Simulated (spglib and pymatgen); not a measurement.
Space group P4₂/nmc, origin choice 1 (No. 137); a = b = 4.9785 Å, c = 6.9214 Å, α = β = γ = 90.00°

```csv
atom,site,symmetry,x,y,z
Lu,2a,-4m2,0.0000,0.0000,0.0000
Co,8g,.m.,0.0000,0.2467,0.3615
B,8g,.m.,0.3250,0.0000,0.3429
```

**Question.** List all atoms of the conventional cell.

**Answer.** 18 atoms, in fractional coordinates:

```
atom       x       y       z
----  ------  ------  ------
Lu    0.0000  0.0000  0.0000
Lu    0.5000  0.5000  0.5000
Co    0.0000  0.2467  0.3615
Co    0.0000  0.7533  0.3615
Co    0.2467  0.0000  0.6385
Co    0.2533  0.5000  0.8615
Co    0.5000  0.2533  0.1385
Co    0.5000  0.7467  0.1385
Co    0.7467  0.5000  0.8615
Co    0.7533  0.0000  0.6385
B     0.0000  0.3250  0.6571
B     0.0000  0.6750  0.6571
B     0.1750  0.5000  0.1571
B     0.3250  0.0000  0.3429
B     0.5000  0.1750  0.8429
B     0.5000  0.8250  0.8429
B     0.6750  0.0000  0.3429
B     0.8250  0.5000  0.1571
```

Structure: Materials Project mp-1189538, relaxed with DFT. Analysis: spglib and pymatgen, 0.01 Å.
